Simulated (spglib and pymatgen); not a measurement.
**TmMn2O5 structure problem**

Consider the following.

```yaml
crystal:
  lattice:
    - [7.14375, 0.00000, 0.00000]
    - [0.00000, 8.40462, 0.00000]
    - [0.00000, 0.00000, 5.66217]
  atoms:
    - { symbol: Tm, position: [0.36366, 0.32967, 0.50000] }
    - { symbol: Tm, position: [0.63634, 0.67033, 0.50000] }
    - { symbol: Tm, position: [0.86366, 0.17033, 0.50000] }
    - { symbol: Tm, position: [0.13634, 0.82967, 0.50000] }
    - { symbol: Mn, position: [0.08685, 0.15181, 0.00000] }
    - { symbol: Mn, position: [0.91315, 0.84819, 0.00000] }
    - { symbol: Mn, position: [0.58685, 0.34819, 0.00000] }
    - { symbol: Mn, position: [0.41315, 0.65181, 0.00000] }
    - { symbol: Mn, position: [0.00000, 0.50000, 0.24704] }
    - { symbol: Mn, position: [0.00000, 0.50000, 0.75296] }
    - { symbol: Mn, position: [0.50000, 0.00000, 0.75296] }
    - { symbol: Mn, position: [0.50000, 0.00000, 0.24704] }
    - { symbol: O, position: [0.00000, 0.00000, 0.23154] }
    - { symbol: O, position: [0.00000, 0.00000, 0.76846] }
    - { symbol: O, position: [0.50000, 0.50000, 0.76846] }
    - { symbol: O, position: [0.50000, 0.50000, 0.23154] }
    - { symbol: O, position: [0.34732, 0.06903, 0.00000] }
    - { symbol: O, position: [0.65268, 0.93097, 0.00000] }
    - { symbol: O, position: [0.84732, 0.43097, 0.00000] }
    - { symbol: O, position: [0.15268, 0.56903, 0.00000] }
    - { symbol: O, position: [0.33459, 0.05831, 0.50000] }
    - { symbol: O, position: [0.66541, 0.94169, 0.50000] }
    - { symbol: O, position: [0.83459, 0.44169, 0.50000] }
    - { symbol: O, position: [0.16541, 0.55831, 0.50000] }
    - { symbol: O, position: [0.10895, 0.29355, 0.25925] }
    - { symbol: O, position: [0.89105, 0.70645, 0.74075] }
    - { symbol: O, position: [0.89105, 0.70645, 0.25925] }
    - { symbol: O, position: [0.10895, 0.29355, 0.74075] }
    - { symbol: O, position: [0.60895, 0.20645, 0.74075] }
    - { symbol: O, position: [0.39105, 0.79355, 0.25925] }
    - { symbol: O, position: [0.39105, 0.79355, 0.74075] }
    - { symbol: O, position: [0.60895, 0.20645, 0.25925] }
```

**Question.** Find the space group, the conventional cell and the occupied Wyckoff positions.

**Answer.** Orthorhombic, point group mmm, Pearson symbol oP32; the primitive cell holds 32 atoms. Sites, in one of the equivalent choices of origin:

Space group Pbam (No. 55); a = 7.1437 Å, b = 8.4046 Å, c = 5.6622 Å, α = β = γ = 90.00°

```
atom  site  symmetry       x       y       z
----  ----  --------  ------  ------  ------
Tm      4h       ..m  0.3637  0.3297  0.5000
Mn      4g       ..m  0.0868  0.1518  0.0000
Mn      4f       ..2  0.0000  0.5000  0.2470
O       4e       ..2  0.0000  0.0000  0.2315
O       4g       ..m  0.3473  0.0690  0.0000
O       4h       ..m  0.3346  0.0583  0.5000
O       8i         1  0.1090  0.2935  0.2592
```

Structure: Materials Project mp-1207725, relaxed with DFT. Worked out with spglib and pymatgen to 0.01 Å.
